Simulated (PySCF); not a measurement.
Gas-phase reaction: 3 B2O2 + 6 OH → 2 (HBO2)3

Computed with PySCF (xtb for GFN2) and rigid-rotor harmonic-oscillator thermochemistry at 1 bar. 'Table' is the NASA 1993 thermochemical table (part measured, part estimated). S°(298 K) at PBE0/def2-TZVP differs from the NASA 1993 table for (HBO2)3 (+10 J/mol/K); whether the harmonic model or the table's entry is off was not settled. † marks an energy on the PBE0/def2-TZVP geometry and frequencies; other levels use their own. 6-31G* has spherical d functions here. Open shells (unrestricted): OH (multiplicity 2, electronic degeneracy 4); the rest are closed-shell singlets. GFN2 has no spin-polarisation term. Spin-orbit splitting is ignored; it lowers the true energy and changes the entropy of OH. The harmonic model lacks anharmonicity and excited electronic states, which grow with temperature; levels with a mode under 35 cm⁻¹ are left out. Internal rotation in (HBO2)3 is treated as a harmonic vibration of one conformer, which makes the entropy rough. The table's entry may be an old estimate for B2O2, OH, (HBO2)3 (not checked at source).

```tsv
level	ΔH°(298 K), kJ	minus table	ΔG°(1600 K), kJ
table	-3411.6	-	-1607.2
GFN2-xTB	-3654.7	-243.1	-1853.7
HF/6-31G*	-2859.2	552.4	-1024.3
HF/def2-TZVP†	-2870.9	540.7	-1049.6
PBE0/def2-SVP†	-3495.2	-83.6	-1674.0
r2SCAN/def2-TZVP†	-3347.7	63.9	-1526.4
ωB97X-V/def2-TZVP†	-3370.1	41.5	-1548.9
```
